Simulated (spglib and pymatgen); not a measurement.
# Na3Tl structure problem

Space group P6₃/mmc (No. 194); a = 6.946 Å, b = 6.946 Å, c = 5.714 Å, α = 90.00°, β = 90.00°, γ = 120.00°

```tsv
atom	site	symmetry	x	y	z
Na	6h	mm2	0.1754	0.3507	0.2500
Tl	2d	-6m2	0.6667	0.3333	0.2500
```

Problem. Which lines does a powder of this crystal give with Mo Kα radiation (λ = 0.71073 Å)?

Solution. Simulated powder pattern, Mo Kα, λ = 0.71073 Å (kinematic, ideal powder, no thermal factors, no anomalous dispersion; the 30 strongest lines at most, above 1 %, up to 2θ = 45°):

```json
[
 {"2θ (°)": "6.77", "d (Å)": "6.015", "I/Imax (%)": "44", "hkl": "(1 0 -1 0)"},
 {"2θ (°)": "9.84", "d (Å)": "4.143", "I/Imax (%)": "100", "hkl": "(1 0 -1 1)"},
 {"2θ (°)": "11.75", "d (Å)": "3.473", "I/Imax (%)": "47", "hkl": "(1 1 -2 0)"},
 {"2θ (°)": "13.57", "d (Å)": "3.008", "I/Imax (%)": "20", "hkl": "(2 0 -2 0)"},
 {"2θ (°)": "14.29", "d (Å)": "2.857", "I/Imax (%)": "23", "hkl": "(0002)"},
 {"2θ (°)": "15.35", "d (Å)": "2.661", "I/Imax (%)": "88", "hkl": "(2 0 -2 1)"},
 {"2θ (°)": "15.83", "d (Å)": "2.581", "I/Imax (%)": "12", "hkl": "(1 0 -1 2)"},
 {"2θ (°)": "17.99", "d (Å)": "2.274", "I/Imax (%)": "6.6", "hkl": "(2 1 -3 0)"},
 {"2θ (°)": "18.54", "d (Å)": "2.206", "I/Imax (%)": "31", "hkl": "(1 1 -2 2)"},
 {"2θ (°)": "19.37", "d (Å)": "2.112", "I/Imax (%)": "44", "hkl": "(2 1 -3 1)"},
 {"2θ (°)": "19.76", "d (Å)": "2.071", "I/Imax (%)": "15", "hkl": "(2 0 -2 2)"},
 {"2θ (°)": "20.42", "d (Å)": "2.005", "I/Imax (%)": "12", "hkl": "(3 0 -3 0)"},
 {"2θ (°)": "22.57", "d (Å)": "1.816", "I/Imax (%)": "13", "hkl": "(1 0 -1 3)"},
 {"2θ (°)": "23.05", "d (Å)": "1.779", "I/Imax (%)": "7.0", "hkl": "(2 1 -3 2)"},
 {"2θ (°)": "23.62", "d (Å)": "1.736", "I/Imax (%)": "18", "hkl": "(2 2 -4 0)"},
 {"2θ (°)": "25.01", "d (Å)": "1.641", "I/Imax (%)": "14", "hkl": "(3 0 -3 2)"},
 {"2θ (°)": "25.52", "d (Å)": "1.609", "I/Imax (%)": "22", "hkl": "(2 0 -2 3)"},
 {"2θ (°)": "25.64", "d (Å)": "1.601", "I/Imax (%)": "19", "hkl": "(3 1 -4 1)"},
 {"2θ (°)": "27.71", "d (Å)": "1.484", "I/Imax (%)": "22", "hkl": "(2 2 -4 2)"},
 {"2θ (°)": "28.17", "d (Å)": "1.460", "I/Imax (%)": "16", "hkl": "(2 1 -3 3)"},
 {"2θ (°)": "28.29", "d (Å)": "1.454", "I/Imax (%)": "16", "hkl": "(4 0 -4 1)"},
 {"2θ (°)": "30.72", "d (Å)": "1.341", "I/Imax (%)": "10", "hkl": "(3 2 -5 1)"},
 {"2θ (°)": "31.21", "d (Å)": "1.321", "I/Imax (%)": "7.3", "hkl": "(1 1 -2 4)"},
 {"2θ (°)": "31.42", "d (Å)": "1.313", "I/Imax (%)": "7.3", "hkl": "(4 1 -5 0)"},
 {"2θ (°)": "32.90", "d (Å)": "1.255", "I/Imax (%)": "9.3", "hkl": "(3 1 -4 3)"},
 {"2θ (°)": "34.67", "d (Å)": "1.193", "I/Imax (%)": "11", "hkl": "(4 1 -5 2)"},
 {"2θ (°)": "35.05", "d (Å)": "1.180", "I/Imax (%)": "7.8", "hkl": "(4 0 -4 3)"},
 {"2θ (°)": "37.17", "d (Å)": "1.115", "I/Imax (%)": "13", "hkl": "(4 2 -6 1)"},
 {"2θ (°)": "37.58", "d (Å)": "1.103", "I/Imax (%)": "8.3", "hkl": "(2 2 -4 4)"},
 {"2θ (°)": "42.70", "d (Å)": "0.976", "I/Imax (%)": "7.8", "hkl": "(4 2 -6 3)"}
]
```

Coordinates from mp-1186088 of the Materials Project (computed, not measured). By spglib and pymatgen, symprec 0.01 Å.
